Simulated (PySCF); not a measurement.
Gas-phase reaction: 2 (CH₃)₃SiH + 2 (CH₃)₃Si + C₄H₁₀ (isobutane) → 4 Si(CH₃)₄

Energies from PySCF, thermal terms from the rigid-rotor harmonic-oscillator model, ideal gas at 1 bar. † marks an energy on the PBE0/def2-TZVP geometry and frequencies; other levels use their own. 6-31G* has spherical d functions here. Open shells (unrestricted): (CH₃)₃Si (multiplicity 2); the rest are closed-shell singlets. B3LYP is the form with VWN-RPA correlation. (CH₃)₃Si: computed as isolated molecules; such fragments, hydroxides, amides, oligomers or adducts are transient or little studied in the gas.

PBE0/def2-TZVP gives ΔH°(298 K) = -437 kJ.

Q: What do r2SCAN/def2-TZVP†, HF/6-31G*, B3LYP/def2-TZVP† give?

A: r2SCAN/def2-TZVP†: -447 kJ; HF/6-31G*: -353 kJ; B3LYP/def2-TZVP†: -430 kJ. For scale, ΔH°(298 K) is -437 kJ at this level, -492 kJ at ωB97M-V/def2-TZVP†, and runs from -492 to -250 kJ over the 18 levels computed († marks an energy on the PBE0/def2-TZVP geometry).
